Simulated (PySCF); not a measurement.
Gas-phase reaction: 3 B2O2 + 6 OH → 2 (HBO2)3

Method: PySCF energies (xtb for GFN2) plus ideal-gas RRHO corrections (1 bar). Table values come from the NASA 1993 polynomials. † marks an energy on the PBE0/def2-TZVP geometry and frequencies; other levels use their own. MP2 and CCSD(T) freeze the core. 6-31G* has spherical d functions here. Open shells (unrestricted): OH (multiplicity 2); the rest are closed-shell singlets. GFN2 has no spin-polarisation term. Spin-orbit splitting is ignored; it lowers the true energy and changes the entropy of OH. B3LYP is the form with VWN-RPA correlation. MP2 isn't extrapolated to the basis-set limit. CCSD(T) isn't extrapolated to the basis-set limit. The table's entry may be an old estimate for B2O2, OH, (HBO2)3 (not checked at source). Warning, large T1 diagnostic: B2O2 (CCSD(T)/def2-SVP†).

```
level               ΔH°(298 K), kJ
------------------  --------------
table                      -3411.6
B3LYP/6-31G*               -3288.4
BLYP/def2-TZVP†                ___
CCSD(T)/def2-SVP†              ___
GFN2-xTB                       ___
HF/def2-TZVP†              -2870.9
M06-2X/def2-TZVP†          -3521.4
MP2/def2-TZVPP†                ___
PBE/def2-TZVP†             -3286.2
PBE0/def2-SVP†             -3495.2
ωB97M-V/def2-TZVP†         -3385.8
```

### Question
Fill in the missing entries.

### Answer

- BLYP/def2-TZVP†, ΔH°(298 K), kJ: -3071.0
- CCSD(T)/def2-SVP†, ΔH°(298 K), kJ: -3250.8
- GFN2-xTB, ΔH°(298 K), kJ: -3654.7
- MP2/def2-TZVPP†, ΔH°(298 K), kJ: -3419.1
